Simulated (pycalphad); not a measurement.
CALPHAD calculation (pycalphad, COST 507 light-alloy database (1999)), 1 atm. The data set is of 1999 and partly superseded. Phase fractions are per mole of atoms.

Problem. Give the equilibrium state of Al-2.39Sn-0.24Zn (at.%) at 187 °C.

Solution. FCC_A1, fraction 0.976, with <0.01 Sn, 0.25 Zn at.%; BCT_A5, fraction 0.024, with 99.38 Sn, 0.04 Zn at.%.

Problem. Give the equilibrium state of Al-2.39Sn-0.24Zn (at.%) at 387 °C.

Solution. 
```
T = 660.00 K, P = 101325 Pa, N = 1 mol of atoms
G = -23389 J/mol, H = 9961 J/mol, S = 50.53 J/(mol K)  (SER reference)
chemical potentials (J/mol): Al -22881, Sn -41118, Zn -53001
phase             fraction      x(Al)      x(Sn)      x(Zn)
FCC_A1              0.9736     0.9973   0.000446     0.0023
LIQUID              0.0264     0.1035     0.8896     0.0069
```

FCC_A1 is fcc; BCT_A5 is bct (Sn).
